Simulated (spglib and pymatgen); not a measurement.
```cif
data_Ba8Ce4Nb4O24
_chemical_formula_sum 'Ba8 Ce4 Nb4 O24'
_space_group_name_H-M_alt 'Fm-3m'
_space_group_IT_number 225
_space_group_name_Hall '-F 4 2 3'
_cell_length_a 8.66702
_cell_length_b 8.66702
_cell_length_c 8.66702
_cell_angle_alpha 90.000
_cell_angle_beta 90.000
_cell_angle_gamma 90.000
loop_
_atom_site_label
_atom_site_type_symbol
_atom_site_symmetry_multiplicity
_atom_site_Wyckoff_symbol
_atom_site_fract_x
_atom_site_fract_y
_atom_site_fract_z
_atom_site_occupancy
Ba1 Ba 8 c 0.25000 0.25000 0.25000 1
Ce1 Ce 4 b 0.50000 0.50000 0.50000 1
Nb1 Nb 4 a 0.00000 0.00000 0.00000 1
O1 O 24 e 0.00000 0.00000 0.23631 1
```

Task: Do the factor-group analysis of the Γ-point phonons.

Result: Point group m-3m, 10 atoms in the primitive cell, 30 modes. Γ = A1g + Eg + T1g + 2T2g + 5T1u + T2u. Acoustic: T1u. IR active: 4T1u. Raman active: A1g + Eg + 2T2g. Silent: T1g + T2u. (Labels as in phonopy's character tables, standard setting.)

Coordinates from mp-1228422 of the Materials Project (computed, not measured). Worked out with spglib and pymatgen to 0.01 Å.
